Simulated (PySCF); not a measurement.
Gas-phase reaction: CH₃CF₃ + 2 C₃H₄ (cyclic) ⇌ 3 CH₂CHF + C₂H₂ (acetylene)

Computed with PySCF and rigid-rotor harmonic-oscillator thermochemistry at 1 bar. † marks an energy on the PBE0/def2-TZVP geometry and frequencies; other levels use their own. MP2 and CCSD(T) freeze the core. 6-31G* has spherical d functions here. All species are closed-shell singlets. B3LYP is the form with VWN-RPA correlation. MP2 isn't extrapolated to the basis-set limit; its ΔH°(298 K) is 56.3 kJ in def2-SVP and 14.4 kJ in def2-TZVPP. CCSD(T) isn't extrapolated to the basis-set limit; its ΔH°(298 K) is 26.8 kJ in def2-SVP and -11.6 kJ in def2-TZVPP. The harmonic model lacks anharmonicity and excited electronic states, which grow with temperature; levels with a mode under 35 cm⁻¹ are left out. Internal rotation in CH₃CF₃ is treated as a harmonic vibration of one conformer, which makes the entropy rough.

ΔH° and ΔS° at 298 K: B3LYP/6-31G* 18 kJ, 187 J/K; B3LYP/def2-TZVP† -42 kJ, 186 J/K; CCSD(T)/def2-TZVPP† -12 kJ, 186 J/K; M06-2X/def2-TZVP† 27 kJ, 186 J/K; MP2/def2-SVP† 56 kJ, 186 J/K.

Q: With the heat capacities included, give log10 K (1 bar) at 600, 800, 1000, 1600, 2000 K from B3LYP/6-31G*, B3LYP/def2-TZVP†, CCSD(T)/def2-TZVPP†, M06-2X/def2-TZVP†, MP2/def2-SVP†.

A: 
```csv
T (K),B3LYP/6-31G*,B3LYP/def2-TZVP†,CCSD(T)/def2-TZVPP†,M06-2X/def2-TZVP†,MP2/def2-SVP†
600,8.3,13.4,10.8,7.4,4.9
800,8.8,12.5,10.6,8.0,6.1
1000,9.0,12.0,10.4,8.4,6.9
1600,9.3,11.1,10.1,8.8,7.9
2000,9.3,10.7,9.9,8.9,8.2
```
